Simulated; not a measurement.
Input for the program: R-BLYP/def2-TZVPP on C4H11N (SMILES CCCCN).

Input for the program:
```yaml
crystal:
  periodic: [false, false, false]
  atoms:
    - {symbol: C, position_ang: [-1.79690088, -0.10076525, 0.53272454]}
    - {symbol: C, position_ang: [-0.77586712, 0.87377753, -0.05139468]}
    - {symbol: C, position_ang: [0.24894569, 0.21906069, -0.98048223]}
    - {symbol: C, position_ang: [1.15172672, -0.82766082, -0.31524217]}
    - {symbol: N, position_ang: [1.98288028, -0.36078082, 0.79341121]}
    - {symbol: H, position_ang: [-1.32619194, -0.85022072, 1.17184336]}
    - {symbol: H, position_ang: [-2.32750556, -0.63336299, -0.26050288]}
    - {symbol: H, position_ang: [-2.53990239, 0.42319364, 1.13652141]}
    - {symbol: H, position_ang: [-1.30198575, 1.65476041, -0.60696282]}
    - {symbol: H, position_ang: [-0.25474216, 1.38953898, 0.76138730]}
    - {symbol: H, position_ang: [-0.27620162, -0.25669528, -1.81684242]}
    - {symbol: H, position_ang: [0.88306479, 0.99786266, -1.41825867]}
    - {symbol: H, position_ang: [1.81594597, -1.25053592, -1.07334388]}
    - {symbol: H, position_ang: [0.54917354, -1.66096697, 0.05360390]}
    - {symbol: H, position_ang: [1.41222832, -0.04274599, 1.56749529]}
    - {symbol: H, position_ang: [2.55533212, 0.42554088, 0.50604273]}
basis:
  gaussian:
    orbitals: def2-TZVPP
hamiltonian:
  xc: {name: BLYP}
scf: {lower_state_search: off}
```

Q: Give the final energy of this run.

A: -213.7571 hartree.

Q: How many basis functions does it have, and what does it roughly cost on one machine?

A: 309 functions; roughly 6 core-seconds.
